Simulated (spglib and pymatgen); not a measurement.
# Sm$_{4}$Ga$_{16}$Co$_{3}$: a form to analyse

```cif
data_Co3Ga16Sm4
_chemical_formula_sum 'Sm4 Ga16 Co3'
_space_group_name_H-M_alt 'P4/mmm'
_space_group_IT_number 123
_space_group_name_Hall '-P 4 2'
_cell_length_a 6.02796
_cell_length_b 6.02796
_cell_length_c 11.13362
_cell_angle_alpha 90.000
_cell_angle_beta 90.000
_cell_angle_gamma 90.000
loop_
_atom_site_label
_atom_site_type_symbol
_atom_site_symmetry_multiplicity
_atom_site_Wyckoff_symbol
_atom_site_fract_x
_atom_site_fract_y
_atom_site_fract_z
_atom_site_occupancy
Sm1 Sm 4 i 0.00000 0.50000 0.19596 1
Ga1 Ga 2 g 0.00000 0.00000 0.21962 1
Ga2 Ga 4 j 0.28119 0.28119 0.00000 1
Ga3 Ga 2 h 0.50000 0.50000 0.19215 1
Ga4 Ga 8 r 0.24865 0.24865 0.38691 1
Co1 Co 2 e 0.00000 0.50000 0.50000 1
Co2 Co 1 a 0.00000 0.00000 0.00000 1
```

Question: Which lines does a powder of this crystal give with Cu Kα radiation (λ = 1.54184 Å)?

Answer: Simulated powder pattern, Cu Kα, λ = 1.54184 Å (kinematic, ideal powder, no thermal factors, no anomalous dispersion; the 30 strongest lines at most, above 1 %, up to 2θ = 90°):

| 2θ (°) | I/Imax (%) | hkl |
|---|---|---|
| 20.84 | 16 | (110) |
| 26.33 | 4.0 | (112) |
| 29.64 | 2.6 | (200) |
| 30.73 | 15 | (201) |
| 31.98 | 22 | (113) |
| 33.82 | 60 | (202) |
| 38.48 | 100 | (203) |
| 40.51 | 31 | (005) |
| 41.40 | 2.3 | (213) |
| 42.41 | 75 | (220) |
| 44.30 | 19 | (204) |
| 46.92 | 2.6 | (214) |
| 47.71 | 4.6 | (310) |
| 54.09 | 8.1 | (313) |
| 58.40 | 3.2 | (206) |
| 60.09 | 36 | (225) |
| 61.54 | 23 | (400) |
| 66.47 | 7.0 | (207) |
| 66.85 | 2.2 | (226) |
| 70.36 | 3.9 | (421) |
| 71.04 | 2.8 | (333) |
| 72.10 | 11 | (422) |
| 74.43 | 2.7 | (227) |
| 74.96 | 24 | (423) |
| 75.20 | 11 | (208) |
| 76.30 | 16 | (405) |
| 78.91 | 7.8 | (424) |
| 86.38 | 2.9 | (513) |
| 87.64 | 3.2 | (0 0 10) |
| 89.97 | 2.6 | (426) |

Coordinates from mp-570441 of the Materials Project (computed, not measured). Analysis: spglib and pymatgen, 0.01 Å.
